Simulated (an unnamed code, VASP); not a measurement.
## Mo2NOF (Mo2NOF MXene, 1 layer) in two plane-wave programs

Aim: how closely do two programs agree when they are given the same cell, functional and k mesh? Of the first pair: The structure shown is the start of the unnamed-code relaxation below; VASP solves that cell, so the two are compared at the walk's first step.

Program: the unnamed code. Level of theory: plane waves, with VASP 6.6.1 beside it; PBE. Results are calculated unless marked as measured.

## (1) Starting point

The cell holds 5 atoms: 1 F, 2 Mo, 1 N and 1 O. Cell: a = 2.953 Å, b = 2.953 Å, c = 20.420 Å, α = 90.0°, β = 90.0°, γ = 120.0°. Vacuum lies along c.

## (2) the unnamed code: relaxation, PBE

The unnamed code runs on its default PAW (the set named soft_2) files.

The two programs are compared at the cell with which this relaxation starts, whose forces are those of its first step.

The input, input.yaml:

```yaml
crystal:
  lattice:
    - [2.953236, 0.0, 0.0]
    - [-1.476618, 2.5575773994, 0.0]
    - [0.0, 0.0, 20.4199344236]
  atoms:
    - { symbol: F, position: [0.3333333333, 0.6666666667, 0.3917740299] }
    - { symbol: Mo, position: [0.6666666667, 0.3333333333, 0.4387137827] }
    - { symbol: "N", position: [0.0, 0.0, 0.4957790122] }
    - { symbol: Mo, position: [0.3333333333, 0.6666666667, 0.5528442418] }
    - { symbol: O, position: [0.6666666667, 0.3333333333, 0.6082259701] }
kpoints:
  mp_grid: { grid: [12, 12, 1] }
hamiltonian:
  xc: pbe
scf:
  occupations: { method: fermi_dirac, width: 0.05 }
  convergence: { dr2_threshold: 1.0e-08 }
efield:
  axis: 3
  dipole_correction: true
  ramp_position: 0.97
  ramp_width: 0.04
relax:
  f_tol: 0.01
  cell: { fix: [c, alpha, beta] }
output:
  write_potential: true
  write_density: true
  volumetric_format: npy
```

The run is started by

```console
$ dft run input.yaml --threads 4 --pin off --max-ram 8192MiB --backend cpu --events-out ev --progress --plain --runs-dir out
```

Numbers of over 12 decimals in the logs are rounded to 6 here.

What it wrote:

```text
Warning: relax.cell: scf.convergence.dr2_threshold = 1e-8 eV is looser than the 5e-10 eV advised for a relaxation that steers and ends on the stress (1e-10 eV for each atom of the cell: 5). What an SCF threshold leaves in a stress goes as its square root, and in the free energy as the threshold itself, and one threshold admits the most on a small cell: [figures from the program's tests cut] Set scf.convergence.dr2_threshold to 5e-10 eV or tighter. The threshold is an SCF's pass mark: one that does not reach it within its budget of iterations ends unconverged, or closes short of it on a stop that the run arms, and scf.convergence.dr2_threshold's page says what that costs each kind of run
Engine: dft, aarch64-unknown-linux-gnu
Pseudopotentials: kind: paw
Pseudopotential: F, paw, valence charge 7, recommended cutoff 420 eV (normal), F.paw
Pseudopotential: Mo, paw, valence charge 14, recommended cutoff 420 eV (normal), Mo.paw
Pseudopotential: N, paw, valence charge 5, recommended cutoff 420 eV (normal), N.paw
Pseudopotential: O, paw, valence charge 6, recommended cutoff 420 eV (normal), O.paw
Functional definition: PBE
  parameter kappa = 0.804
  parameter beta = 0.066725
  exchange = pbe_x(kappa = kappa, mu = beta*pi^2/3)
  correlation = pbe_c(beta = beta)
Crystal: 5 atoms, lattice volume = 154.234 Å³
Basis set: ecut = 420 eV, 2973 PW (Γ), exchange–correlation on 40×40×288 points (8 copies of the dense FFT grid, shifted against one another)
Bands: 28, of which v1, the nominal top of the filled ones, is band 23 counted from 1 (22 counted from 0)
Symmetry: 6 space group operations
Space group: P3m1 (ITA 156), of the structure as read, at distance tolerance 5.4e-5 Å
k-points: 19 of 144 (time reversal used)
Non-local potential: F, projectors of the file, l = 0: 2, l = 1: 2, l = 2: 1
Non-local potential: Mo, projectors of the file, l = 0: 3, l = 1: 2, l = 2: 2, l = 3: 1
Non-local potential: N, projectors of the file, l = 0: 2, l = 1: 2, l = 2: 1
Non-local potential: O, projectors of the file, l = 0: 2, l = 1: 2, l = 2: 1
PAW form: soft (Blöchl's): semilocal exchange-correlation on the pseudo side does not see the compensation charge
PAW one-centre angular grid: F, 110 points (default); XC on 64 Gauss nodes
PAW one-centre angular grid: Mo, 590 points (default); XC on 64 Gauss nodes
PAW one-centre angular grid: N, 110 points (default); XC on 64 Gauss nodes
PAW one-centre angular grid: O, 110 points (default); XC on 64 Gauss nodes
Initial density: superposition of atomic densities (neutral atoms: chi_scale 0, normalization atom), corrected by the library's trained network
Initial wavefunctions: pseudopotential atomic-orbital guess
Functional: x = pbe(κ = 0.804, μ = 0.219515), c = pbe(β = 0.066725)
SCF iter   1: F=—  HF=-11669.162536 eV  |F-HF|=—  |Δ(HF+E_count)|=         —  Δρ=7.08e-3  dr2=9.66e-2  ethr=1.77e-3  p=-0.133 e·Å  D=-1.56e-1 V/Å  ΔV_dip=3.18 eV  dr2_dipole=9.13e-4  V_vac-E_F(+/−)=5.92/2.74 eV  ⟨swp⟩=9.7  Hψ=3231  notcnv=0
efield: sawtooth ramp at fractional position 0.9700 (set: `efield.ramp_position`, or a place that a band, a saddle search or an elastic batch's reference lends), width 0.0400; the density the first Hamiltonian is built on has a dipole p = -0.133 e·Å; the dipole correction subtracts the counter field D = -1.56e-1 V/Å, which shifts the + side's vacuum level by +3.18 eV against the − side's; the planar-averaged density in the ramp window peaks in size at 5.8e-5 e/Å³
preconditioner: auto → LDOS  [metal: Δε(μ)=0.064 eV  Ē_g=9.403 eV  σ=0.050 eV  W_gap=0.29  n_scr=14 (ndim 8)  ℏωp=15.8 eV  f_vac=0.662  D(μ)=5.25/eV (n_scr^D=34)  β→1.0]
SCF iter   2: F=—  HF=-11669.153442 eV  |F-HF|=—  |Δ(HF+E_count)|=   9.09e-3  Δρ=3.61e-3  dr2=1.88e-2  ethr=2.10e-4  p=-0.156 e·Å  D=-1.83e-1 V/Å  ΔV_dip=3.74 eV  dr2_dipole=5.13e-4  V_vac-E_F(+/−)=6.07/2.33 eV  ⟨swp⟩=3.6  Hψ=1241  notcnv=0
SCF iter   3: F=—  HF=-11669.150989 eV  |F-HF|=—  |Δ(HF+E_count)|=   2.45e-3  Δρ=1.93e-3  dr2=9.10e-3  ethr=4.08e-5  p=-0.157 e·Å  D=-1.84e-1 V/Å  ΔV_dip=3.75 eV  dr2_dipole=1.24e-4  V_vac-E_F(+/−)=5.99/2.23 eV  ⟨swp⟩=2.8  Hψ=1223  notcnv=0
SCF iter   4: F=—  HF=-11669.150038 eV  |F-HF|=—  |Δ(HF+E_count)|=   9.52e-4  Δρ=7.90e-4  dr2=1.23e-3  ethr=1.98e-5  p=-0.162 e·Å  D=-1.90e-1 V/Å  ΔV_dip=3.87 eV  dr2_dipole=4.78e-6  V_vac-E_F(+/−)=6.00/2.12 eV  ⟨swp⟩=2.4  Hψ=761  notcnv=0
SCF iter   5: F=—  HF=-11669.149953 eV  |F-HF|=—  |Δ(HF+E_count)|=   8.44e-5  Δρ=2.37e-4  dr2=1.76e-4  ethr=2.67e-6  p=-0.164 e·Å  D=-1.92e-1 V/Å  ΔV_dip=3.92 eV  dr2_dipole=1.29e-5  V_vac-E_F(+/−)=5.99/2.07 eV  ⟨swp⟩=2.3  Hψ=901  notcnv=0
[...]
SCF 12 converged in 5 iterations: F = -11671.763082 eV  dr2 = 7.35e-9
relax step  12: F+E_penalty+E_count = -11671.76308153 eV  Δ(F+E_penalty+E_count) = -5.682e-4 eV  max|allowed force component| = 9.144e-3 eV/Å  Δτ_max = 0.0025 Å  P = -0.009 GPa  Ω = 139.291 Å³  energy of the carried Pulay correction = +4.005e-4 eV  fix = [c, alpha, beta]  reactions: c +0.010 GPa  (5 SCF iters, accepted)
iter 1 solved again at ethr=7.84e-7 eV; its pass at ethr=3.10e-3 eV (dr2=3.60e-4 eV) is discarded
SCF iter   1: F=—  HF=-11671.762725 eV  |F-HF|=—  |Δ(HF+E_count)|=         —  Δρ=1.08e-5  dr2=3.58e-8  ethr=7.84e-7  p=-0.049 e·Å  D=-6.35e-2 V/Å  ΔV_dip=1.30 eV  dr2_dipole=8.97e-10  V_vac-E_F(+/−)=7.09/5.79 eV  ⟨swp⟩=4.1  Hψ=4828  notcnv=0
efield: sawtooth ramp at fractional position 0.9700 (set: `efield.ramp_position`, or a place that a band, a saddle search or an elastic batch's reference lends), width 0.0400; the density the first Hamiltonian is built on has a dipole p = -0.049 e·Å; the dipole correction subtracts the counter field D = -6.35e-2 V/Å, which shifts the + side's vacuum level by +1.30 eV against the − side's; the planar-averaged density in the ramp window peaks in size at 8.2e-6 e/Å³
eigensolver tolerance schedule: the retry pair's looser diagonalisation over-reported the residual by 10081.57 of it (diagonalisation noise at an unbounded share of the residual, at the tolerance the schedule requests for it); recorded, not acted on — ethr = c·dr2/N_el stays at c = 1.0e-1
preconditioner: auto → LDOS  [metal: Δε(μ)=0.117 eV  Ē_g=9.589 eV  σ=0.050 eV  W_gap=0.49  n_scr=14 (ndim 8)  ℏωp=17.2 eV  f_vac=0.610  D(μ)=2.77/eV (n_scr^D=12)  β→1.0]
SCF iter   2: F=—  HF=-11671.762692 eV  |F-HF|=—  |Δ(HF+E_count)|=   3.28e-5  Δρ=4.09e-6  dr2=1.85e-8  ethr=7.77e-11  p=-0.049 e·Å  D=-6.35e-2 V/Å  ΔV_dip=1.30 eV  dr2_dipole=2.66e-10  V_vac-E_F(+/−)=7.09/5.79 eV  ⟨swp⟩=5.2  Hψ=1844  notcnv=0
SCF iter   3: F=-11671.762692 eV  HF=-11671.762692 eV  |F-HF|=1.33e-9  |Δ(HF+E_count)|=   2.66e-9  Δρ=1.22e-6  dr2=1.19e-9  ethr=2.17e-11  p=-0.049 e·Å  D=-6.35e-2 V/Å  ΔV_dip=1.30 eV  dr2_dipole=4.50e-11  V_vac-E_F(+/−)=7.09/5.79 eV  ⟨swp⟩=14.4  Hψ=4749  notcnv=0
SCF 13 converged in 3 iterations: F = -11671.762692 eV  dr2 = 1.19e-9
relax step  13: F+E_penalty+E_count = -11671.76269178 eV  Δ(F+E_penalty+E_count) = +3.898e-4 eV  max|allowed force component| = 9.189e-3 eV/Å  Δτ_max = 0.0000 Å  P = -0.012 GPa  Ω = 139.291 Å³  fix = [c, alpha, beta]  reactions: c +0.008 GPa  stress off target by 2.24e-2 GPa on what of the cell is left free  SCF on the basis re-selected at this cell (its energy is not comparable with the rows above)  (3 SCF iters)
basis re-selected at this cell: Δ(F+E_penalty+E_count) = +3.898e-4 eV, ΔP = -0.003 GPa vs the last step (what re-selecting the basis moved, of the pressure what is left beyond the Pulay correction that the steps carried, after the strain that the cell walked since its last selection, with what the two solves' SCF thresholds leave and, on support functions, any second-order correction that the steps lacked; it is no m [...]
WARN: The output density's exchange-correlation potential varies sharply where the density is thin. Do not read a vacuum level from v_tot or v_xc, or from such a field of the output density. On a cell that repeats whose density bears no net charge and no dipole along the vacuum's axis use v_es (v_loc + v_h of the components); under efield.dipole_correction with no amplitude use v_es + v_field, which holds any externa [...]
SCF converged after 3 iterations
Free energy (F): -11671.762692 eV
Harris-Foulkes:  -11671.762692 eV  (|F-HF|=1.33e-9)
Internal energy: -11671.740307 eV  (E = F + TS)
E sigma→0 (E₀):  -11671.751500 eV
Entropy (-TS):   -0.022384 eV (-4.477 meV/atom)
Fermi energy:    2.059816 eV
Dipole field:    D = -0.063470 V/Å  (p = -0.048857 e·Å, saw-weighted, corrected)
Work function:   Φ+ = 7.0902 eV   Φ− = 5.7941 eV
Levels:          The Fermi level and band energies are counted from a zero that moves with the ramp; work functions are not
--- Per-component energies (eV) ---
  E_band       = -817.802863
  E_kinetic    = 1395.359955
  E_local      = -45431.178842  (includes V_loc(G=0)·N_el)
  E_nonlocal   = 452.468621
  E_hartree    = 21951.256893
  E_xc         = -580.078488
  E_vxc        = -730.265029  (∫ρ·V_xc dr)
  E_paw        = -6887.166021  (= ΣΔE_a)
  E_vpaw       = -407.043879  (= ΣTr[D̂ρ^β])
  E_aug_tail   = 0.004625  (compensation charges beyond the density's cutoff)
  E_efield     = 0.001550  (sawtooth field / dipole correction)
  E_vefield    = 0.339343  (∫n·V_field dr)
  E_ewald      = 17427.591398
  E_smearing   = -0.022384  (= −TS)
  E_closure    = 0.000000  (closes the sum)
  Σ components = -11671.762692   (vs F -11671.762692, Δ=0.00e0)
--- Forces (eV/Å), atoms counted from 1 ---
  atom   1  F     -0.00000000    -0.00000000     0.00536467
  atom   2  Mo     0.00000000    -0.00000000    -0.00918842
  atom   3  N      0.00000000    -0.00000000     0.00053239
  atom   4  Mo     0.00000000     0.00000000    -0.00164195
  atom   5  O      0.00000000     0.00000000     0.00493402
  max |Σ_I F_I| component: 7.24e-7 eV/Å
--- Stress (GPa, compression-positive) ---
       -0.022361       0.000000      -0.000000
        0.000000      -0.022361       0.000000
       -0.000000       0.000000       0.008446
  P = ⅓ Tr σ = -0.0121 GPa (-0.121 kbar)
--- Band table (eV; the first three rows and the last of 19) ---
  k-point 0: bands = [... 19 lower, -1.1545, 0.1472, 1.2889, 1.2889, 1.7980, 1.9948, 1.9948, 3.6691, ... 1 higher]
  k-point 1: bands = [... 19 lower, -1.2350, 0.2238, 1.0210, 1.3067, 1.7695, 2.0091, 2.1496, 3.7030, ... 1 higher]
  k-point 2: bands = [... 19 lower, -1.4149, 0.0196, 0.8967, 1.4985, 1.5921, 2.1902, 2.4504, 4.0226, ... 1 higher]
  k-point 18: bands = [... 19 lower, -2.2299, 1.0438, 1.7939, 2.2284, 2.3029, 3.2889, 3.4787, 4.9898, ... 1 higher]
--- Relaxed structure (11 steps of the walk, 11 accepted, 2 SCFs on fresh bases) ---
  F+E_penalty+E_count = -11671.76269178 eV   max|allowed force component| = 9.189e-3 eV/Å   (the final SCF, on the basis selected at the relaxed cell)
  cell:  # Å, volume = 139.2906 Å³
    - [2.806522, -1.0859017140343401e-17, 0]
    - [-1.403261, 2.430519, 0]
    - [0, 0, 20.4199344236]
  atoms:
    - { symbol: F, position: [0.333333, 0.666667, 0.355172] }
    - { symbol: Mo, position: [0.666667, 0.333333, 0.429374] }
    - { symbol: N, position: [0, 0, 0.496416] }
    - { symbol: Mo, position: [0.333333, 0.666667, 0.572709] }
    - { symbol: O, position: [0.666667, 0.333333, 0.633667] }
```

Wall time 38 s (4 threads of Arm Neoverse V1, shared host); peak memory 0.46 GiB.

In the SCF lines HF is the Harris–Foulkes energy and dr2 the Hartree energy of the density residual, in eV; the loop may stop once dr2 is under the threshold and the program's other checks hold. Hψ counts applications of the Hamiltonian.

(Continued in part 2 of 2.)

[Lines on the potential files, build, host, timing and source positions are cut from VASP's logs without a mark.]

[Logs are printed without paths, hosts, clocks, repeated set-up lines and the standing remarks that a program may print on its own settings, such as how far it seeks lower states.]

[Hosts, paths, dates, database ids (printed as entryN), source tags and the programs' standing remarks are cut or masked in the printed files.]

[VASP runs that did not converge can be left out without a line of their own.]
